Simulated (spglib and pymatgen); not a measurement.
SrCrO3: one structure

SrCrO3: cubic, a = 3.8932 Å, b = 3.8932 Å, c = 3.8932 Å, α = 90.00°, β = 90.00°, γ = 90.00°.

Task: Compute d for (1 -2 2) and (-1 3 -1) and their interplanar angle.

Result: d(1 -2 2) = 1.298 Å, d(-1 3 -1) = 1.174 Å, angle between normals 154.8°; both lie in the zone [-4 -1 1].

Task: Compute d for (1 -1 1) and (2 3 -2) and their interplanar angle.

Result: d(1 -1 1) = 2.248 Å, d(2 3 -2) = 0.944 Å, angle between normals 114.8°; both lie in the zone [-1 4 5].

Task: Compute d for (210) and (3 -2 2) and their interplanar angle.

Result: d(210) = 1.741 Å, d(3 -2 2) = 0.944 Å, angle between normals 64.3°; both lie in the zone [2 -4 -7].

Coordinates from mp-20029 of the Materials Project (computed, not measured). By spglib and pymatgen, symprec 0.01 Å.
